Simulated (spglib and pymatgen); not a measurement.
**Ba2TbWO6: a form to analyse**

```cif
data_Ba4O12Tb2W2
_chemical_formula_sum 'Ba4 Tb2 W2 O12'
_space_group_name_H-M_alt 'C2/m'
_space_group_IT_number 12
_space_group_name_Hall '-C 2y'
_cell_length_a 10.40831
_cell_length_b 6.08248
_cell_length_c 6.08487
_cell_angle_alpha 90.000
_cell_angle_beta 125.741
_cell_angle_gamma 90.000
loop_
_space_group_symop_operation_xyz
  'x, y, z'
  '-x, -y, -z'
  '-x, y, -z'
  'x, -y, z'
  'x+1/2, y+1/2, z'
  '-x+1/2, -y+1/2, -z'
  '-x+1/2, y+1/2, -z'
  'x+1/2, -y+1/2, z'
loop_
_atom_site_label
_atom_site_type_symbol
_atom_site_symmetry_multiplicity
_atom_site_Wyckoff_symbol
_atom_site_fract_x
_atom_site_fract_y
_atom_site_fract_z
_atom_site_occupancy
Ba1 Ba 4 i 0.25109 0.50000 0.24664 1
Tb1 Tb 2 d 0.00000 0.50000 0.50000 1
W1 W 2 a 0.00000 0.00000 0.00000 1
O1 O 4 i 0.23149 0.00000 0.26081 1
O2 O 8 j 0.48293 0.26171 0.22092 1
```

### Question
List the strongest reflections for Cu Kα radiation (λ = 1.54184 Å).

### Answer
Simulated powder pattern, Cu Kα, λ = 1.54184 Å (kinematic, ideal powder, no thermal factors, no anomalous dispersion; the 30 strongest lines at most, above 1 %, up to 2θ = 90°):

```
2θ (°)  d (Å)  I/Imax (%)                hkl
------  -----  ----------  -----------------
20.65   4.302         9.2           (-1 1 1)
29.36   3.042          51           (-2 0 2)
29.37   3.041          51              (020)
29.63   3.015         100              (111)
29.65   3.013         100           (-3 1 1)
42.01   2.151          58           (-2 2 2)
42.82   2.112          27              (400)
52.23   1.751          21           (-1 1 3)
52.25   1.751          42     (-5 1 3)+(131)
52.26   1.750          21           (-3 3 1)
52.75   1.735          11              (202)
52.77   1.735          21              (420)
52.78   1.734        10.0           (-6 0 2)
60.90   1.521         9.0           (-4 0 4)
60.93   1.521         9.3              (040)
61.52   1.507          18              (222)
61.55   1.507          17           (-6 2 2)
69.03   1.361         9.1           (-4 2 4)
69.05   1.360         9.3           (-2 4 2)
69.18   1.358         9.4           (-1 3 3)
69.20   1.358         9.4           (-5 3 3)
70.34   1.338         9.0              (511)
70.36   1.338         9.0           (-7 1 1)
77.32   1.234          13     (440)+(-8 0 4)
84.32   1.149         5.7           (-3 1 5)
84.35   1.148         5.8           (-7 1 5)
84.73   1.144         5.7              (024)
84.76   1.144         5.7              (242)
84.79   1.143          11  (-6 4 2)+(-8 2 4)
85.48   1.136         5.7           (-9 1 3)
```

Structure: Materials Project mp-1214561, relaxed with DFT. Analysis: spglib and pymatgen, 0.01 Å.
